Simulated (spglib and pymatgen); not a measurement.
## RbGdTe4 in P4/nbm

Space group P4/nbm, origin choice 1 (No. 125); a = 6.9165 Å, b = 6.9165 Å, c = 9.1377 Å, α = 90.00°, β = 90.00°, γ = 90.00°

| atom | site | symmetry | x | y | z |
|---|---|---|---|---|---|
| Rb | 2a | 422 | 0.0000 | 0.0000 | 0.0000 |
| Gd | 2b | 422 | 0.5000 | 0.5000 | 0.5000 |
| Te | 8m | ..m | 0.1433 | 0.3567 | 0.2976 |

### Question
Decompose the zone-centre vibrations into irreducible representations and say which are IR or Raman active.

### Answer
Point group 4/mmm, 12 atoms in the primitive cell, 36 modes. Γ = 2A1g + 3A2g + B1g + 2B2g + 5Eg + A1u + 4A2u + 2B1u + B2u + 5Eu. Acoustic: A2u + Eu. IR active: 3A2u + 4Eu. Raman active: 2A1g + B1g + 2B2g + 5Eg. Silent: 3A2g + A1u + 2B1u + B2u. (Labels as in phonopy's character tables, standard setting.)

### Question
Can this crystal be polar, piezoelectric or chiral, and how many independent tensor components has it?

### Answer
| Quantity | Result |
|---|---|
| Point group | 4/mmm |
| Centre of inversion | yes |
| Chiral (Sohncke) group | no |
| Spontaneous polarisation | forbidden |
| Dielectric tensor | 2 independent; non-zero ε11, ε22, ε33 |
| Piezoelectric tensor | all zero |
| Elastic tensor | 6 independent; non-zero C11, C12, C13, C22, C23, C33, C44, C55, C66 |

(Cartesian frame: a along x, b in the xy plane; Voigt indices.)

Structure: Materials Project mp-19914, relaxed with DFT. Analysis: spglib and pymatgen, 0.01 Å.
